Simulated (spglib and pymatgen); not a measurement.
```cif
data_Dy3In3Mg3
_chemical_formula_sum 'Dy3 Mg3 In3'
_space_group_name_H-M_alt 'P-62m'
_space_group_IT_number 189
_space_group_name_Hall 'P -6 -2'
_cell_length_a 7.49459
_cell_length_b 7.49459
_cell_length_c 4.65810
_cell_angle_alpha 90.000
_cell_angle_beta 90.000
_cell_angle_gamma 120.000
loop_
_atom_site_label
_atom_site_type_symbol
_atom_site_symmetry_multiplicity
_atom_site_Wyckoff_symbol
_atom_site_fract_x
_atom_site_fract_y
_atom_site_fract_z
_atom_site_occupancy
Dy1 Dy 3 f 0.00000 0.56631 0.00000 1
Mg1 Mg 3 g 0.75766 0.75766 0.50000 1
In1 In 2 d 0.33333 0.66667 0.50000 1
In2 In 1 a 0.00000 0.00000 0.00000 1
```

**Question.** Decompose the zone-centre vibrations into irreducible representations and say which are IR or Raman active.

**Answer.** Point group -6m2, 9 atoms in the primitive cell, 27 modes. Γ = 2A1' + 2A2' + 7E' + A1'' + 4A2'' + 2E''. Acoustic: E' + A2''. IR active: 6E' + 3A2''. Raman active: 2A1' + 6E' + 2E''. Silent: 2A2' + A1''. (Labels as in phonopy's character tables, standard setting.)

Coordinates from mp-20573 of the Materials Project (computed, not measured). (spglib and pymatgen; tolerance 0.01 Å.)
